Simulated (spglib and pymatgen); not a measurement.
This cell was written in a non-standard basis with a shifted origin.

```cif
data_Ge4PrRh6
_chemical_formula_sum 'Ge4 Pr1 Rh6'
_space_group_name_H-M_alt 'P 1'
_space_group_IT_number 1
_cell_length_a 3.87502
_cell_length_b 8.14774
_cell_length_c 8.14774
_cell_angle_alpha 80.752
_cell_angle_beta 61.602
_cell_angle_gamma 118.398
loop_
_space_group_symop_operation_xyz
  'x, y, z'
loop_
_atom_site_label
_atom_site_type_symbol
_atom_site_fract_x
_atom_site_fract_y
_atom_site_fract_z
_atom_site_occupancy
Ge1 Ge 0.32567 0.96587 0.28325 1
Ge2 Ge 0.42309 0.49834 0.21830 1
Ge3 Ge 0.92309 0.96587 0.68583 1
Ge4 Ge 0.52051 0.56329 0.68583 1
Pr1 Pr 0.42309 0.16501 0.88497 1
Rh1 Rh 0.82382 0.09883 0.41806 1
Rh2 Rh 0.52639 0.36611 0.48277 1
Rh3 Rh 0.92309 0.36611 0.08607 1
Rh4 Rh 0.31979 0.76281 0.08607 1
Rh5 Rh 0.42309 0.69810 0.41806 1
Rh6 Rh 0.02236 0.69810 0.81879 1
```

### Question
Find the space group, the conventional cell and the occupied Wyckoff positions.

### Answer
Hexagonal, point group -6m2, Pearson symbol hP11; the primitive cell holds 11 atoms. Sites, in one of the equivalent choices of origin:

Space group P-6m2 (No. 187); a = b = 7.167 Å, c = 3.875 Å, α = β = 90.00°, γ = 120.00°

```
atom  site  symmetry       x       y       z
----  ----  --------  ------  ------  ------
Pr      1e      -6m2  0.6667  0.3333  0.0000
Ge      1a      -6m2  0.0000  0.0000  0.0000
Ge      3k       mm2  0.0649  0.5325  0.5000
Rh      3j       mm2  0.1998  0.3995  0.0000
Rh      3k       mm2  0.2645  0.1322  0.5000
```

The structure is the DFT-relaxed one (GGA, GGA+U or r2SCAN) of Materials Project entry mp-1102817. By spglib and pymatgen, symprec 0.01 Å.
